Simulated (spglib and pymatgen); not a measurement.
The cell below is in an arbitrary setting: basis, origin, orientation and order of atoms are not standard.

```cif
data_Hf4Ni2
_chemical_formula_sum 'Hf4 Ni2'
_space_group_name_H-M_alt 'P 1'
_space_group_IT_number 1
_cell_length_a 8.98837
_cell_length_b 8.23480
_cell_length_c 5.20114
_cell_angle_alpha 37.661
_cell_angle_beta 30.222
_cell_angle_gamma 56.924
loop_
_space_group_symop_operation_xyz
  'x, y, z'
loop_
_atom_site_label
_atom_site_type_symbol
_atom_site_fract_x
_atom_site_fract_y
_atom_site_fract_z
_atom_site_occupancy
Hf1 Hf 0.46628 0.71985 0.00881 1
Hf2 Hf 0.79750 0.38229 0.68393 1
Hf3 Hf 0.29750 0.05107 0.34637 1
Hf4 Hf 0.96628 0.05107 0.34637 1
Ni1 Ni 0.38189 0.55107 0.84637 1
Ni2 Ni 0.88189 0.55107 0.84637 1
```

Question: Reduce this cell to its standard setting and name the space group.

Answer: Tetragonal, point group 4/mmm, Pearson symbol tI12; the primitive cell holds 6 atoms. Sites, in one of the equivalent choices of origin:

Space group I4/mcm (No. 140); a = b = 6.356 Å, c = 5.236 Å, α = β = γ = 90.00°

```tsv
atom	site	symmetry	x	y	z
Hf	8h	m.2m	0.3344	0.1656	0.0000
Ni	4a	422	0.0000	0.0000	0.2500
```

Coordinates from mp-861 of the Materials Project (computed, not measured). (spglib and pymatgen; tolerance 0.01 Å.)
